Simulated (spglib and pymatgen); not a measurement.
Space group I4₁/amd, origin choice 1 (No. 141); a = b = 7.2218 Å, c = 6.4243 Å, α = β = γ = 90.00°

```csv
atom,site,symmetry,x,y,z
Yb,4b,-4m2,0.0000,0.0000,0.5000
As,4a,-4m2,0.0000,0.0000,0.0000
O,16h,.m.,0.1844,0.0000,0.1688
```

**Question.** Treat the ions as point charges Yb +3, As +5, O -2: what are the Madelung potentials and the lattice sum per formula unit?

**Answer.** Ewald energy -283.21 eV per YbAsO4 (-27326 kJ/mol). Potentials: Yb (4b) -31.30 V, As (4a) -52.99 V, O (16h) 25.95 V (zero of potential: the cell average). This is the point-charge term alone, without repulsion, polarisation or covalency.

Coordinates from mp-12387 of the Materials Project (computed, not measured). (spglib and pymatgen; tolerance 0.01 Å.)
